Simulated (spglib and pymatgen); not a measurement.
# Ge(SbTe)₄ in P-3m1

Space group P-3m1 (No. 164); a = 4.3343 Å, b = 4.3343 Å, c = 17.3673 Å, α = 90.00°, β = 90.00°, γ = 120.00°

| atom | site | symmetry | x | y | z |
|---|---|---|---|---|---|
| Ge | 1a | -3m. | 0.0000 | 0.0000 | 0.0000 |
| Sb | 2d | 3m. | 0.6667 | 0.3333 | 0.4555 |
| Sb | 2d | 3m. | 0.3333 | 0.6667 | 0.2142 |
| Te | 2d | 3m. | 0.6667 | 0.3333 | 0.0982 |
| Te | 2c | 3m. | 0.0000 | 0.0000 | 0.3128 |

Do the factor-group analysis of the Γ-point phonons.

Point group -3m, 9 atoms in the primitive cell, 27 modes. Γ = 4A1g + 4Eg + 5A2u + 5Eu. Acoustic: A2u + Eu. IR active: 4A2u + 4Eu. Raman active: 4A1g + 4Eg. Silent: none. (Labels as in phonopy's character tables, standard setting.)

Structure: Materials Project mp-1224378, relaxed with DFT. Analysis: spglib and pymatgen, 0.01 Å.
